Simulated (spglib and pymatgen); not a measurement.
```cif
data_Cr4Hg4O16
_chemical_formula_sum 'Cr4 Hg4 O16'
_space_group_name_H-M_alt 'P21/c'
_space_group_IT_number 14
_space_group_name_Hall '-P 2ybc'
_cell_length_a 5.53227
_cell_length_b 8.47039
_cell_length_c 8.82648
_cell_angle_alpha 90.000
_cell_angle_beta 124.414
_cell_angle_gamma 90.000
loop_
_atom_site_label
_atom_site_type_symbol
_atom_site_symmetry_multiplicity
_atom_site_Wyckoff_symbol
_atom_site_fract_x
_atom_site_fract_y
_atom_site_fract_z
_atom_site_occupancy
Cr1 Cr 4 e 0.39139 0.31091 0.16158 1
Hg1 Hg 4 e 0.08926 0.53887 0.33592 1
O1 O 4 e 0.72584 0.27909 0.22082 1
O2 O 4 e 0.23133 0.06673 0.49170 1
O3 O 4 e 0.20303 0.13984 0.10270 1
O4 O 4 e 0.40801 0.38622 0.34329 1
```

Q: How many optical modes are there at Γ, of which symmetry, and which show in IR and Raman spectra?

A: Point group 2/m, 24 atoms in the primitive cell, 72 modes. Γ = 18Ag + 18Bg + 18Au + 18Bu. Acoustic: Au + 2Bu. IR active: 17Au + 16Bu. Raman active: 18Ag + 18Bg. Silent: none. (Labels as in phonopy's character tables, standard setting.)

The structure is the DFT-relaxed one (GGA, GGA+U or r2SCAN) of Materials Project entry mp-19155. Analysis: spglib and pymatgen, 0.01 Å.
